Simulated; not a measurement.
A run for the program: R-CCSD(T)/cc-pVDZ on CH2BNO2 (SMILES O=C=NBO), a point of a torsion scan.

Input for the program:
```yaml
crystal:
  periodic: [false, false, false]
  atoms:
    - {symbol: O, position_ang: [2.76482979, 0.27271459, -0.75783291]}
    - {symbol: C, position_ang: [1.71443818, -0.01396031, -0.37285950]}
    - {symbol: N, position_ang: [0.68882019, -0.40317324, 0.08836569]}
    - {symbol: B, position_ang: [-0.70690237, -0.39698182, 0.33072549]}
    - {symbol: O, position_ang: [-1.41565602, 0.70711836, 0.04019925]}
    - {symbol: H, position_ang: [-1.14997657, -1.34679268, 0.86918145]}
    - {symbol: H, position_ang: [-1.91469818, 1.17203833, 0.70255217]}
basis:
  gaussian:
    orbitals: cc-pVDZ
magnetization: {spin_polarized: false}
correlation: {method: ccsd_t, electrons: outside_noble_gas}
scf: {lower_state_search: off}
```

The log:

```
WARN dft: RAYON_NUM_THREADS=1 ignored (pool sized by the plan → 1); use --threads N
Functional definition: HF
these checks for a lower state are left out or cut short: stability, starts, cluster_reference, orbital_swaps, neighbouring_geometries, increment
integrals: 0.06 GiB planned
744 factors; integrals over basis functions are off by at most 8.8e-4 eV
mean field: 0.17 GiB planned
mean field evaluation 1: about -7288.8130 eV, gradient 4.4e1 eV
mean field evaluation 2: about -7288.9667 eV, gradient 4.4e1 eV
mean field evaluation 4: about -7292.6083 eV, gradient 3.4e0 eV
mean field evaluation 8: about -7292.6545 eV, gradient 1.0e-1 eV
mean field -7292.65461641 eV, -268.0001140143 hartree, gradient 2.0e-6 eV, S^2 0.000000; 0 other end points of the search recorded, 0 dependent functions left out
5 core orbitals not correlated
reference -7292.65461641 eV, -268.0001140143 hartree; 13, 13 occupied and 62, 62 virtual orbitals, 744 factors
second order -19.54993390 eV of doubles, -0.00000000 eV of singles
coupled cluster: 0.22 GiB planned
cycle   1  -19.22413536 eV  change    3.3e-1 eV  update   1.3e-1
cycle   2  -19.78198080 eV  change   -5.6e-1 eV  update   4.0e-2
cycle   3  -19.93048258 eV  change   -1.5e-1 eV  update   2.0e-2
cycle   4  -19.92209459 eV  change    8.4e-3 eV  update   4.8e-3
cycle   5  -19.91720714 eV  change    4.9e-3 eV  update   2.2e-3
cycle   6  -19.91793200 eV  change   -7.2e-4 eV  update   7.8e-4
cycle   7  -19.91789367 eV  change    3.8e-5 eV  update   3.3e-4
cycle   8  -19.91771855 eV  change    1.8e-4 eV  update   1.2e-4
cycle   9  -19.91776327 eV  change   -4.5e-5 eV  update   5.1e-5
cycle  10  -19.91779162 eV  change   -2.8e-5 eV  update   1.9e-5
perturbative correction -0.69140366 eV, -0.0254086159 hartree
Total energy: -7313.26381169 eV, -268.7574879715 hartree
Checks for a lower state left out: stability, starts, cluster_reference, orbital_swaps, neighbouring_geometries, increment
```

The run converged.

Cost: very roughly 5 core-seconds.
